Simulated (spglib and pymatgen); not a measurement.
## Na5Pr4Si4O16F: a form to analyse

Na5Pr4Si4O16F: tetragonal, a = 12.1268 Å, b = 12.1268 Å, c = 5.5230 Å, α = 90.00°, β = 90.00°, γ = 90.00°.

Give the spacings of the planes (2 1 -2) and (123) and the angle between them.

d(2 1 -2) = 2.461 Å, d(123) = 1.743 Å, angle between normals 136.6°; both lie in the zone [7 -8 3].

Compute d for (213) and (3 -1 -1) and their interplanar angle.

d(213) = 1.743 Å, d(3 -1 -1) = 3.150 Å, angle between normals 110.7°; both lie in the zone [2 11 -5].

Give the spacings of the planes (-1 0 1) and (2 -2 1) and the angle between them.

d(-1 0 1) = 5.026 Å, d(2 -2 1) = 3.387 Å, angle between normals 70.9°; both lie in the zone [232].

Coordinates from mp-1192370 of the Materials Project (computed, not measured). Worked out with spglib and pymatgen to 0.01 Å.
